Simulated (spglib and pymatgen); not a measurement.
## TiNb(PO$_{4}$)$_{3}$ in R3c

Space group R3c, hexagonal axes (No. 161); a = b = 8.7335 Å, c = 22.1806 Å, α = β = 90.00°, γ = 120.00°

```csv
atom,site,symmetry,x,y,z
Ti,6a,3.,0.0000,0.0000,0.3586
Nb,6a,3.,0.0000,0.0000,0.1400
P,18b,1,0.3879,0.0477,0.0841
O,18b,1,0.1968,0.1675,0.3065
O,18b,1,0.1698,0.1967,0.1938
O,18b,1,0.0301,0.1966,0.4078
O,18b,1,0.2010,0.0285,0.0915
```

Question: What layers does a cut along (012) meet, and what is the surface unit cell?

Answer: Surface mesh 8.734 Å × 8.949 Å, angle 90.0°, area 78.16 Å². The stacking repeats (up to a lateral shift) every 6.249 Å. Layers (atoms within 0.1 Å grouped), per mesh:

```tsv
layer	height (Å)	atoms	gap to next (Å)
1	0.02	O4 P2	0.41
2	0.43	Nb2	0.49
3	0.92	O4	0.36
4	1.28	O2	0.58
5	1.85	P2	0.48
6	2.33	O2	0.38
7	2.71	O4	0.45
8	3.16	Ti2	0.41
9	3.57	P2 O4	1.25
10	4.81	O2	0.19
11	5.00	O2	1.27
```

Coordinates from mp-1216943 of the Materials Project (computed, not measured). Worked out with spglib and pymatgen to 0.01 Å.
